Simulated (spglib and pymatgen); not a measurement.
**Li₂ZnBr₄: a form to analyse**

Space group Pnma (No. 62); a = 13.557 Å, b = 7.852 Å, c = 6.443 Å, α = 90.00°, β = 90.00°, γ = 90.00°

| atom | site | symmetry | x | y | z |
|---|---|---|---|---|---|
| Li | 4a | -1 | 0.0000 | 0.0000 | 0.0000 |
| Li | 4c | .m. | 0.2651 | 0.2500 | 0.0039 |
| Zn | 4c | .m. | 0.0875 | 0.2500 | 0.4102 |
| Br | 4c | .m. | 0.0893 | 0.2500 | 0.7801 |
| Br | 4c | .m. | 0.4248 | 0.2500 | 0.2499 |
| Br | 8d | 1 | 0.1668 | 0.0067 | 0.2497 |

Q: Which reflections appear in the electron diffraction pattern down [011]?

A: one of each Friedel pair, out to 0.46 1/Å (kinematic intensities, thin crystal, no double diffraction; above 0.5 % of the strongest):

| hkl | g (1/Å) | d (Å) | I (%) |
|---|---|---|---|
| 200 | 0.148 | 6.779 | 6.4 |
| 0 1 -1 | 0.201 | 4.981 | 10 |
| 2 1 -1 | 0.249 | 4.014 | 2.8 |
| 2 -1 1 | 0.249 | 4.014 | 2.8 |
| 400 | 0.295 | 3.389 | 100 |
| 3 1 -1 | 0.299 | 3.347 | 12 |
| 3 -1 1 | 0.299 | 3.347 | 12 |
| 0 2 -2 | 0.402 | 2.490 | 2.8 |
| 1 2 -2 | 0.408 | 2.449 | 5.5 |
| 1 -2 2 | 0.408 | 2.449 | 5.5 |
| 2 2 -2 | 0.428 | 2.338 | 74 |
| 2 -2 2 | 0.428 | 2.338 | 74 |
| 600 | 0.443 | 2.260 | 7.1 |
| 3 2 -2 | 0.458 | 2.181 | 17 |
| 3 -2 2 | 0.458 | 2.181 | 17 |

The structure is the DFT-relaxed one (GGA, GGA+U or r2SCAN) of Materials Project entry mp-28829. Analysis: spglib and pymatgen, 0.01 Å.
